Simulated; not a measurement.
DFT, PBE, plane waves, the program's default PAW files: Cu(100) slab of 4 layers, 1x1, N adatom, atoms displaced (Cu4N), unrelaxed, 5 atoms. Basis and mesh were picked for this test and aren't claimed converged.

* **cell**: 2.56, 2.56, 27.02 Å; 90, 90, 90°
* **distance to the nearest atom**: 2.08 to 2.56 Å
* **task**: single point
* **k mesh**: 10×10×1
* **hamiltonian.xc**: pbe
* **kind of files**: paw
* **scf.occupations.method**: fermi_dirac
* **scf.occupations.width**: 0.05 eV
* **scf.initial_density.chi_scale**: 0.1
* **output.forces**: true
* **binding of workers (--pin)**: off
* **k-point pools (--kpoint-pools)**: 1
* **memory maximum (--max-ram)**: 8GiB
* **accuracy**: medium (default)
* **basis.precision**: auto (default)
* **basis.xc_grid**: 2 (default)
* **scf.eigensolver.kind**: auto (default)
* **scf.convergence.dr2_threshold**: 1e-07 (default)
* **scf.lower_state_search**: light (default)
* **k-points after symmetry**: 52
* **bands at the start**: 47
* **electrons**: 81
* **plane waves at Γ**: 3471
* **cutoff (eV)**: 420
* **FFT grid**: 18×18×192
* **symmetry operations**: 1

One run each.

All on 4 threads. Base settings, kept where nothing else is said: scf.mixing.algorithm = auto (default), scf.mixing.preconditioner = auto (default) (scf.mixing.beta, scf.mixing.ndim not set). The settings tried:
- scf.mixing.preconditioner = ldos
- scf.mixing.preconditioner = kerker
- scf.mixing.preconditioner = kerker_dos
- scf.mixing.algorithm = broyden, scf.mixing.beta = 0.3
- the base settings
- scf.mixing.algorithm = msr1
- scf.mixing.algorithm = broyden, scf.mixing.beta = 0.1
- scf.mixing.algorithm = broyden
- scf.mixing.algorithm = broyden, scf.mixing.beta = 0.7
- scf.mixing.algorithm = anderson, scf.mixing.ndim = 1
- scf.mixing.algorithm = anderson
- scf.mixing.preconditioner = none
- scf.mixing.algorithm = broyden, scf.mixing.preconditioner = kerker
- scf.mixing.preconditioner = local_kerker
- scf.mixing.algorithm = broyden, scf.mixing.beta = 1
- scf.mixing.algorithm = broyden, scf.mixing.preconditioner = none

**Question.** Which settings need the fewest SCF iterations (all cycles of the run, searches included), which the most, and do any fail to converge?

**Answer.** Fewest SCF iterations (all cycles of the run, searches included), with those close behind: scf.mixing.algorithm = broyden, scf.mixing.beta = 0.3 (18); the base settings (20); scf.mixing.algorithm = msr1 (20); scf.mixing.preconditioner = ldos (20). Most among those that reach the base run's result: scf.mixing.preconditioner = kerker (97). No count from: scf.mixing.algorithm = anderson, scf.mixing.ndim = 1 (unfinished when stopped at the time that we allowed, after 30 SCF iterations (all cycles of the run, searches included)). All the others converged.

| setting | SCF iterations (all cycles of the run, searches included) | applications of H to a band | end |
|---|---|---|---|
| scf.mixing.algorithm = broyden, scf.mixing.beta = 0.3 | 18 | 129157 | converged |
| the base settings | 20 | 232907 | converged |
| scf.mixing.algorithm = msr1 | 20 | 232907 | converged |
| scf.mixing.preconditioner = ldos | 20 | 232907 | converged |
| scf.mixing.preconditioner = local_kerker | 31 | 287222 | converged |
| scf.mixing.preconditioner = none | 32 | 486905 | converged |
| scf.mixing.algorithm = broyden, scf.mixing.preconditioner = none | 34 | 598499 | converged |
| scf.mixing.algorithm = broyden, scf.mixing.beta = 0.7 | 34 | 457701 | converged |
| scf.mixing.algorithm = broyden | 38 | 579044 | converged |
| scf.mixing.algorithm = broyden, scf.mixing.beta = 1 | 38 | 579044 | converged |
| scf.mixing.algorithm = broyden, scf.mixing.beta = 0.1 | 39 | 208551 | converged |
| scf.mixing.algorithm = anderson | 40 | 588089 | converged |
| scf.mixing.preconditioner = kerker_dos | 73 | 360248 | converged |
| scf.mixing.algorithm = broyden, scf.mixing.preconditioner = kerker | 76 | 505646 | converged |
| scf.mixing.preconditioner = kerker | 97 | 380964 | converged |

7 planned settings were not run, for want of time.

Keys are those of the program.
